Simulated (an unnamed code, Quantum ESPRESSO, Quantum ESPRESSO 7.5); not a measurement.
**1T-TiSeTe, 1 layer: biaxial strain by an ASE script**

Aim: band edges, gap and stiffness of 1T-TiSeTe, 1 layer under biaxial strain.

Main program and level: Quantum ESPRESSO 7.5; plane-wave DFT, PBE, GBRV ultrasoft pseudopotentials (geometry by the unnamed code with PAW datasets; geometry under PBE).

## (1) The structure

The cell holds 3 atoms: 1 Te, 1 Ti and 1 Se. Cell: a = 3.645 Å, b = 3.645 Å, c = 18.534 Å, α = 90.0°, β = 90.0°, γ = 120.0°. It derives from TiSeTe. Vacuum lies along c.

This sheet is a model structure: its symmetry is held, and its stability is not tested here.

## (2) Relaxation with the unnamed code

The geometry comes first, from a plane-wave PAW code, so that the later runs on this slab share one structure.

The input, input.yaml:

```yaml
crystal:
  lattice:
    - [3.645, 0.0, 0.0]
    - [-1.8225, 3.1566625968, 0.0]
    - [0.0, 0.0, 18.5340096703]
  atoms:
    - { symbol: Te, position: [0.6666666667, 0.3333333333, 0.4046614917] }
    - { symbol: Ti, position: [0.0, 0.0, 0.5075573247] }
    - { symbol: Se, position: [0.3333333333, 0.6666666667, 0.5953385083] }
kpoints:
  mp_grid: { grid: [12, 12, 1] }
hamiltonian:
  xc: pbe
scf:
  occupations: { method: fermi_dirac, width: 0.05 }
  convergence: { dr2_threshold: 1.0e-08 }
efield:
  axis: 3
  dipole_correction: true
  ramp_position: 0.97
  ramp_width: 0.04
relax:
  f_tol: 0.01
  cell: { fix: [c, alpha, beta] }
output:
  write_potential: true
  write_density: true
  volumetric_format: npy
```

The run is started by

```sh
$ dft run input.yaml --threads 2 --pin off --max-ram 4096MiB --backend cpu --events-out ev --progress --plain --runs-dir out
```

Numbers of over 12 decimals in the logs are rounded to 6 here.

Log:

```text
Warning: relax.cell: scf.convergence.dr2_threshold = 1e-8 eV is looser than the 3e-10 eV advised for a relaxation that steers and ends on the stress (1e-10 eV for each atom of the cell: 3). What an SCF threshold leaves in a stress goes as its square root, and in the free energy as the threshold itself, and one threshold admits the most on a small cell: [figures from the program's tests cut] Set scf.convergence.dr2_threshold to 3e-10 eV or tighter. The threshold is an SCF's pass mark: one that does not reach it within its budget of iterations ends unconverged, or closes short of it on a stop that the run arms, and scf.convergence.dr2_threshold's page says what that costs each kind of run
Engine: dft, aarch64-unknown-linux-gnu
Pseudopotentials: kind: paw
Pseudopotential: Te, paw, valence charge 16, recommended cutoff 420 eV (normal), Te.paw
Pseudopotential: Ti, paw, valence charge 12, recommended cutoff 420 eV (normal), Ti.paw
Pseudopotential: Se, paw, valence charge 16, recommended cutoff 420 eV (normal), Se.paw
Functional definition: PBE
  parameter kappa = 0.804
  parameter beta = 0.066725
  exchange = pbe_x(kappa = kappa, mu = beta*pi^2/3)
  correlation = pbe_c(beta = beta)
Crystal: 3 atoms, lattice volume = 213.253 Å³
Basis set: ecut = 420 eV, 4105 PW (Γ), exchange–correlation on 50×50×250 points (8 copies of the dense FFT grid, shifted against one another)
Bands: 27, of which v1, the nominal top of the filled ones, is band 22 counted from 1 (21 counted from 0)
Symmetry: 6 space group operations
Space group: P3m1 (ITA 156), of the structure as read, at distance tolerance 6.0e-5 Å
k-points: 19 of 144 (time reversal used)
Non-local potential: Te, projectors of the file, l = 0: 2, l = 1: 2, l = 2: 2, l = 3: 2
Non-local potential: Ti, projectors of the file, l = 0: 3, l = 1: 2, l = 2: 3, l = 3: 1
Non-local potential: Se, projectors of the file, l = 0: 2, l = 1: 2, l = 2: 3, l = 3: 1
PAW form: soft (Blöchl's): semilocal exchange-correlation on the pseudo side does not see the compensation charge
PAW one-centre angular grid: Te, 590 points (default); XC on 64 Gauss nodes
PAW one-centre angular grid: Ti, 590 points (default); XC on 64 Gauss nodes
PAW one-centre angular grid: Se, 590 points (default); XC on 64 Gauss nodes
Initial density: superposition of atomic densities (neutral atoms: chi_scale 0, normalization atom), corrected by the library's trained network
Initial wavefunctions: pseudopotential atomic-orbital guess
Functional: x = pbe(κ = 0.804, μ = 0.219515), c = pbe(β = 0.066725)
SCF iter   1: F=—  HF=-14951.309728 eV  |F-HF|=—  |Δ(HF+E_count)|=         —  Δρ=2.31e-3  dr2=1.31e-1  ethr=1.77e-3  p=-0.064 e·Å  D=-5.39e-2 V/Å  ΔV_dip=1.00 eV  dr2_dipole=4.65e-2  V_vac-E_F(+/−)=5.53/4.53 eV  ⟨swp⟩=8.8  Hψ=2575  notcnv=0
efield: sawtooth ramp at fractional position 0.9700 (set: `efield.ramp_position`, or a place that a band, a saddle search or an elastic batch's reference lends), width 0.0400; the density the first Hamiltonian is built on has a dipole p = -0.064 e·Å; the dipole correction subtracts the counter field D = -5.39e-2 V/Å, which shifts the + side's vacuum level by +1.00 eV against the − side's; the planar-averaged density in the ramp window peaks in size at 4.1e-5 e/Å³
preconditioner: auto → LDOS  [metal: Δε(μ)=0.088 eV  Ē_g=6.326 eV  σ=0.050 eV  W_gap=0.41  n_scr=30 (ndim 8)  ℏωp=10.2 eV  f_vac=0.618  D(μ)=1.21/eV (n_scr^D=4)  β→1.0]
SCF iter   2: F=—  HF=-14951.329493 eV  |F-HF|=—  |Δ(HF+E_count)|=   1.98e-2  Δρ=3.92e-3  dr2=3.14e-1  ethr=2.98e-4  p=0.007 e·Å  D=6.16e-3 V/Å  ΔV_dip=-0.11 eV  dr2_dipole=9.86e-2  V_vac-E_F(+/−)=5.09/5.20 eV  ⟨swp⟩=2.8  Hψ=836  notcnv=0  recentre
SCF iter   3: F=—  HF=-14951.299811 eV  |F-HF|=—  |Δ(HF+E_count)|=   2.97e-2  Δρ=8.99e-4  dr2=1.18e-2  ethr=2.98e-4  p=-0.042 e·Å  D=-3.59e-2 V/Å  ΔV_dip=0.66 eV  dr2_dipole=3.52e-3  V_vac-E_F(+/−)=5.32/4.66 eV  ⟨swp⟩=2.6  Hψ=743  notcnv=0
SCF iter   4: F=—  HF=-14951.299170 eV  |F-HF|=—  |Δ(HF+E_count)|=   6.42e-4  Δρ=1.66e-4  dr2=9.56e-5  ethr=2.69e-5  p=-0.034 e·Å  D=-2.85e-2 V/Å  ΔV_dip=0.53 eV  dr2_dipole=2.30e-5  V_vac-E_F(+/−)=5.27/4.74 eV  ⟨swp⟩=1.8  Hψ=568  notcnv=0
SCF iter   5: F=—  HF=-14951.299233 eV  |F-HF|=—  |Δ(HF+E_count)|=   6.36e-5  Δρ=5.90e-5  dr2=9.59e-6  ethr=2.17e-7  p=-0.032 e·Å  D=-2.75e-2 V/Å  ΔV_dip=0.51 eV  dr2_dipole=2.26e-6  V_vac-E_F(+/−)=5.26/4.75 eV  ⟨swp⟩=3.1  Hψ=900  notcnv=0
SCF iter   6: F=—  HF=-14951.299226 eV  |F-HF|=—  |Δ(HF+E_count)|=   7.45e-6  Δρ=2.32e-5  dr2=1.53e-6  ethr=2.18e-8  p=-0.033 e·Å  D=-2.77e-2 V/Å  ΔV_dip=0.51 eV  dr2_dipole=3.93e-8  V_vac-E_F(+/−)=5.26/4.74 eV  ⟨swp⟩=2.0  Hψ=815  notcnv=0
SCF iter   7: F=—  HF=-14951.299227 eV  |F-HF|=—  |Δ(HF+E_count)|=   9.55e-7  Δρ=5.39e-6  dr2=5.80e-8  ethr=3.47e-9  p=-0.033 e·Å  D=-2.76e-2 V/Å  ΔV_dip=0.51 eV  dr2_dipole=1.45e-10  V_vac-E_F(+/−)=5.26/4.74 eV  ⟨swp⟩=2.1  Hψ=662  notcnv=0
SCF iter   8: F=-14951.299227 eV  HF=-14951.299227 eV  |F-HF|=1.81e-8  |Δ(HF+E_count)|=   9.73e-8  Δρ=1.58e-6  dr2=5.79e-9  ethr=2.27e-11  p=-0.033 e·Å  D=-2.76e-2 V/Å  ΔV_dip=0.51 eV  dr2_dipole=1.01e-10  V_vac-E_F(+/−)=5.26/4.74 eV  ⟨swp⟩=9.1  Hψ=3081  notcnv=0
SCF 1 converged in 8 iterations: F = -14951.299227 eV  dr2 = 5.79e-9
  greatest PAW one-centre occupation: 1.000 electrons in one spin orbital (limit 2), on the Se atom at site 2 (counted from 0), in its partial waves of l = 2
relax step   1: F+E_penalty+E_count = -14951.29922703 eV  Δ(F+E_penalty+E_count) = +0.000e0 eV  max|allowed force component| = 1.473e0 eV/Å  Δτ_max = 0.0000 Å  P = -1.669 GPa  Ω = 213.253 Å³  fix = [c, alpha, beta]  reactions: c -2.669 GPa  (8 SCF iters, accepted)
Crystal: 3 atoms, lattice volume = 212.202 Å³
Basis set: ecut = 420 eV, 4093 PW (Γ), exchange–correlation on 50×50×250 points (8 copies of the dense FFT grid, shifted against one another)
Initial density: handed on by an earlier stage of this run
Initial wavefunctions: those handed on with the density
iter 1 solved again at ethr=8.29e-4 eV; its pass at ethr=3.10e-3 eV (dr2=3.65e-1 eV) is discarded
SCF iter   1: F=—  HF=-14951.497408 eV  |F-HF|=—  |Δ(HF+E_count)|=         —  Δρ=8.50e-3  dr2=3.68e-1  ethr=8.29e-4  p=-0.032 e·Å  D=-2.76e-2 V/Å  ΔV_dip=0.51 eV  dr2_dipole=7.42e-3  V_vac-E_F(+/−)=5.33/4.82 eV  ⟨swp⟩=1.0  Hψ=2609  notcnv=0
[...]
SCF iter   6: F=—  HF=-14951.471729 eV  |F-HF|=—  |Δ(HF+E_count)|=   1.65e-5  Δρ=1.88e-5  dr2=5.93e-7  ethr=2.27e-8  p=-0.013 e·Å  D=-1.11e-2 V/Å  ΔV_dip=0.21 eV  dr2_dipole=9.39e-9  V_vac-E_F(+/−)=5.03/4.82 eV  ⟨swp⟩=2.0  Hψ=779  notcnv=0
SCF iter   7: F=—  HF=-14951.471731 eV  |F-HF|=—  |Δ(HF+E_count)|=   1.21e-6  Δρ=4.78e-6  dr2=5.50e-8  ethr=1.35e-9  p=-0.013 e·Å  D=-1.11e-2 V/Å  ΔV_dip=0.21 eV  dr2_dipole=2.29e-10  V_vac-E_F(+/−)=5.03/4.82 eV  ⟨swp⟩=2.0  Hψ=665  notcnv=0
SCF iter   8: F=-14951.471731 eV  HF=-14951.471731 eV  |F-HF|=5.18e-9  |Δ(HF+E_count)|=   3.06e-8  Δρ=9.20e-7  dr2=1.91e-9  ethr=2.27e-11  p=-0.013 e·Å  D=-1.11e-2 V/Å  ΔV_dip=0.21 eV  dr2_dipole=4.46e-10  V_vac-E_F(+/−)=5.03/4.82 eV  ⟨swp⟩=9.3  Hψ=3150  notcnv=0
SCF 3 converged in 8 iterations: F = -14951.471731 eV  dr2 = 1.91e-9
relax step   3: F+E_penalty+E_count = -14951.47173056 eV  Δ(F+E_penalty+E_count) = -1.638e-2 eV  max|allowed force component| = 5.833e-2 eV/Å  Δτ_max = 0.0421 Å  P = -0.062 GPa  Ω = 214.079 Å³  energy of the carried Pulay correction = -2.973e-5 eV  fix = [c, alpha, beta]  reactions: c -0.055 GPa  (8 SCF iters, accepted)
[...]
relax step   4: F+E_penalty+E_count = -14951.47198174 eV  Δ(F+E_penalty+E_count) = -2.512e-4 eV  max|allowed force component| = 4.918e-3 eV/Å  Δτ_max = 0.0030 Å  P = -0.001 GPa  Ω = 213.754 Å³  energy of the carried Pulay correction = -1.802e-5 eV  fix = [c, alpha, beta]  reactions: c -0.001 GPa  (6 SCF iters, accepted)
Initial wavefunctions: pseudopotential atomic-orbital guess (no wavefunctions were taken with the density)
iter 1 solved again at ethr=4.85e-7 eV; its pass at ethr=3.10e-3 eV (dr2=2.14e-4 eV) is discarded
SCF iter   1: F=—  HF=-14951.470671 eV  |F-HF|=—  |Δ(HF+E_count)|=         —  Δρ=7.58e-5  dr2=2.75e-7  ethr=4.85e-7  p=-0.013 e·Å  D=-1.06e-2 V/Å  ΔV_dip=0.20 eV  dr2_dipole=4.31e-10  V_vac-E_F(+/−)=5.01/4.82 eV  ⟨swp⟩=3.9  Hψ=3784  notcnv=0
efield: sawtooth ramp at fractional position 0.9700 (set: `efield.ramp_position`, or a place that a band, a saddle search or an elastic batch's reference lends), width 0.0400; the density the first Hamiltonian is built on has a dipole p = -0.013 e·Å; the dipole correction subtracts the counter field D = -1.06e-2 V/Å, which shifts the + side's vacuum level by +0.20 eV against the − side's; the planar-averaged density in the ramp window peaks in size at 1.0e-5 e/Å³
eigensolver tolerance schedule: the retry pair's looser diagonalisation over-reported the residual by 774.50 of it (diagonalisation noise at 0.14 of the residual, at the tolerance the schedule requests for it); recorded, not acted on — ethr = c·dr2/N_el stays at c = 1.0e-1
preconditioner: auto → LDOS  [metal: Δε(μ)=0.087 eV  Ē_g=6.618 eV  σ=0.050 eV  W_gap=0.40  n_scr=30 (ndim 8)  ℏωp=10.2 eV  f_vac=0.632  D(μ)=1.18/eV (n_scr^D=4)  β→1.0]
SCF iter   2: F=—  HF=-14951.472001 eV  |F-HF|=—  |Δ(HF+E_count)|=   1.33e-3  Δρ=2.88e-6  dr2=4.35e-8  ethr=6.26e-10  p=-0.013 e·Å  D=-1.06e-2 V/Å  ΔV_dip=0.20 eV  dr2_dipole=3.39e-9  V_vac-E_F(+/−)=5.01/4.82 eV  ⟨swp⟩=3.4  Hψ=989  notcnv=0
SCF iter   3: F=—  HF=-14951.472000 eV  |F-HF|=—  |Δ(HF+E_count)|=   1.10e-6  Δρ=3.00e-6  dr2=4.24e-8  ethr=2.27e-11  p=-0.013 e·Å  D=-1.06e-2 V/Å  ΔV_dip=0.20 eV  dr2_dipole=5.37e-9  V_vac-E_F(+/−)=5.01/4.82 eV  ⟨swp⟩=12.9  Hψ=3679  notcnv=0
SCF iter   4: F=-14951.472001 eV  HF=-14951.472001 eV  |F-HF|=1.82e-7  |Δ(HF+E_count)|=   9.03e-7  Δρ=8.59e-7  dr2=5.56e-9  ethr=2.27e-11  p=-0.013 e·Å  D=-1.06e-2 V/Å  ΔV_dip=0.20 eV  dr2_dipole=2.73e-10  V_vac-E_F(+/−)=5.01/4.82 eV  ⟨swp⟩=7.8  Hψ=3013  notcnv=0
SCF 5 converged in 4 iterations: F = -14951.472001 eV  dr2 = 5.56e-9
relax step   5: F+E_penalty+E_count = -14951.47200127 eV  Δ(F+E_penalty+E_count) = -1.953e-5 eV  max|allowed force component| = 4.918e-3 eV/Å  Δτ_max = 0.0000 Å  P = -0.000 GPa  Ω = 213.754 Å³  fix = [c, alpha, beta]  reactions: c -0.001 GPa  stress off target by 1.32e-4 GPa on what of the cell is left free  SCF on the basis re-selected at this cell (its energy is not comparable with the rows above)  (4 SCF iters)
basis re-selected at this cell: Δ(F+E_penalty+E_count) = -1.953e-5 eV, ΔP = +0.000 GPa vs the last step (what re-selecting the basis moved, of the pressure what is left beyond the Pulay correction that the steps carried, after the strain that the cell walked since its last selection, with what the two solves' SCF thresholds leave and, on support functions, any second-order correction that the steps lacked; it is no m [...]
WARN: The input density's exchange-correlation potential varies sharply where the density is thin. Do not read a vacuum level from v_tot or v_xc, or from such a field of the output density. On a cell that repeats whose density bears no net charge and no dipole along the vacuum's axis use v_es (v_loc + v_h of the components); under efield.dipole_correction with no amplitude use v_es + v_field, which holds any external [...]
SCF converged after 4 iterations
Free energy (F): -14951.472001 eV
Harris-Foulkes:  -14951.472001 eV  (|F-HF|=1.82e-7)
Internal energy: -14951.462311 eV  (E = F + TS)
E sigma→0 (E₀):  -14951.467156 eV
Entropy (-TS):   -0.009690 eV (-3.230 meV/atom)
Fermi energy:    0.188638 eV
Dipole field:    D = -0.010574 V/Å  (p = -0.012491 e·Å, saw-weighted, corrected)
Work function:   Φ+ = 5.0140 eV   Φ− = 4.8180 eV
Levels:          The Fermi level and band energies are counted from a zero that moves with the ramp; work functions are not
--- Per-component energies (eV) ---
  E_band       = -1228.092048
  E_kinetic    = 570.524829
  E_local      = -28955.174819  (includes V_loc(G=0)·N_el)
  E_nonlocal   = -898.678451
  E_hartree    = 14355.230619
  E_xc         = -326.279217
  E_vxc        = -324.618529  (∫ρ·V_xc dr)
  E_paw        = -7620.588117  (= ΣΔE_a)
  E_vpaw       = -330.717488  (= ΣTr[D̂ρ^β])
  E_aug_tail   = -0.000665  (compensation charges beyond the density's cutoff)
  E_efield     = 0.000066  (sawtooth field / dipole correction)
  E_vefield    = 0.101943  (∫n·V_field dr)
  E_ewald      = 7923.503443
  E_smearing   = -0.009690  (= −TS)
  E_closure    = 0.000000  (closes the sum)
  Σ components = -14951.472001   (vs F -14951.472001, Δ=0.00e0)
--- Forces (eV/Å), atoms counted from 1 ---
  atom   1  Te     0.00000000     0.00000000    -0.00178348
  atom   2  Ti     0.00000000    -0.00000000     0.00491415
  atom   3  Se     0.00000000    -0.00000000    -0.00314320
  max |Σ_I F_I| component: 1.25e-5 eV/Å
--- Stress (GPa, compression-positive) ---
       -0.000132       0.000000       0.000000
        0.000000      -0.000132       0.000000
        0.000000       0.000000      -0.000833
  P = ⅓ Tr σ = -0.0004 GPa (-0.004 kbar)
--- Band table (eV; the first three rows and the last of 19) ---
  k-point 0: bands = [... 18 lower, -2.0525, -1.5298, 0.5364, 0.5364, 0.9740, 1.1234, 1.1234, 3.5621, ... 1 higher]
  k-point 1: bands = [... 18 lower, -2.0439, -1.2975, 0.0486, 0.2876, 0.7457, 1.3206, 1.3676, 3.1197, ... 1 higher]
  k-point 2: bands = [... 18 lower, -2.0323, -1.2238, -0.9238, -0.0821, 0.6168, 1.4669, 1.5241, 2.5689, ... 1 higher]
  k-point 18: bands = [... 18 lower, -3.6604, -2.6777, -2.1168, -1.9166, 1.1624, 1.3115, 1.3496, 2.4665, ... 1 higher]
--- Relaxed structure (4 steps of the walk, 4 accepted, 1 SCFs on fresh bases) ---
  F+E_penalty+E_count = -14951.47200127 eV   max|allowed force component| = 4.918e-3 eV/Å   (the final SCF, on the basis selected at the relaxed cell)
  cell:  # Å, volume = 213.7536 Å³
    - [3.649276, 0.0, 0]
    - [-1.824638, 3.160366, 0]
    - [0, 0, 18.5340096703]
  atoms:
    - { symbol: Te, position: [0.666667, 0.333333, 0.410263] }
    - { symbol: Ti, position: [0, 0, 0.510359] }
    - { symbol: Se, position: [0.333333, 0.666667, 0.586936] }
```

Wall time 21 s (2 threads of Arm Neoverse V2, shared host); peak memory 0.5 GiB; 40 s of CPU time.

Relaxation path:

```tsv
step	energy less that of the first step (eV)	largest force component (eV/Å)	pressure (GPa)	volume (Å³)
1	0.0000	1.4734	-1.67	213.25
2	-0.1561	0.4763	0.69	212.20
3	-0.1725	0.0583	-0.06	214.08
4	-0.1728	0.0049	0.00	213.75
5*	-0.1728	0.0049	0.00	213.75
```

Relaxation steps marked * repeat the geometry before them on a plane-wave basis chosen anew for their cell, so energy and pressure can jump there.

Forces are held to the 6 operations that the run works with; a distortion that breaks them can't arise in this run.

```tsv
cell as run	before	after	change
a (Å)	3.645	3.649	+0.1 %
b (Å)	3.645	3.649	+0.1 %
```

The atoms that moved most (Å, along periodic axes as changes of fractional coordinates times the final cell, across vacuum about the mean position):

```tsv
atom	dx	dy	dz	length
Se3	0.000	0.000	-0.156	0.156
Te1	0.000	0.000	0.104	0.104
Ti2	0.000	0.000	0.052	0.052
```

Final coordinates:

```cif
data_structure
_symmetry_space_group_name_H-M 'P 1'
_symmetry_Int_Tables_number 1
_cell_length_a 3.6493
_cell_length_b 3.6493
_cell_length_c 18.5340
_cell_angle_alpha 90.000
_cell_angle_beta 90.000
_cell_angle_gamma 120.000
_cell_volume 213.75
loop_
_atom_site_label
_atom_site_type_symbol
_atom_site_fract_x
_atom_site_fract_y
_atom_site_fract_z
_atom_site_occupancy
Te1 Te 0.66667 0.33333 0.41026 1
Ti2 Ti 0.00000 0.00000 0.51036 1
Se3 Se 0.33333 0.66667 0.58694 1
```

Numbers from this step:

| Property | Result |
| --- | --- |
| free energy | -14951.4720 eV |
| energy at zero smearing | -14951.4672 eV |
| smearing term TS | 0.009690 eV |
| Fermi energy | 0.1886 eV |
| symmetry operations | 6 |
| work function of the upper face | 5.014 eV |
| work function of the lower face | 4.818 eV |
| dipole along the normal | -0.01249 e·Å |

(Part 1 of 2 ends here.)

[Logs are printed without paths, hosts, clocks, repeated set-up lines and the standing remarks that a program may print on its own settings, such as how far it seeks lower states.]

[Hosts, paths, dates, database ids (printed as entryN), source tags and the programs' standing remarks are cut or masked in the printed files.]

[Maps of the electrostatic potential energy from the unnamed code leave out the sawtooth potential of an applied field or a dipole correction, so their vacuum need not be flat; planar profiles and work functions include it.]
